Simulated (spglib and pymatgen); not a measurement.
Here is the system:

```
CELL_PARAMETERS angstrom
      3.81706     0.00000     0.00000
      0.00000     3.81706     0.00000
      0.00000     0.00000     3.81706
ATOMIC_POSITIONS crystal
  Ir 0.00000 0.00000 0.00000
  Rh 0.00000 0.50000 0.50000
  Rh 0.50000 0.00000 0.50000
  Rh 0.50000 0.50000 0.00000
```

Q: Reduce this cell to its standard setting and name the space group.

A: Cubic, point group m-3m, Pearson symbol cP4, Cu3Au type structure; the primitive cell holds 4 atoms. Sites, in one of the equivalent choices of origin:

Space group Pm-3m (No. 221); a = b = c = 3.817 Å, α = β = γ = 90.00°

| atom | site | symmetry | x | y | z |
|---|---|---|---|---|---|
| Ir | 1a | m-3m | 0.0000 | 0.0000 | 0.0000 |
| Rh | 3c | 4/mm.m | 0.0000 | 0.5000 | 0.5000 |

Coordinates from mp-1184768 of the Materials Project (computed, not measured). (spglib and pymatgen; tolerance 0.01 Å.)
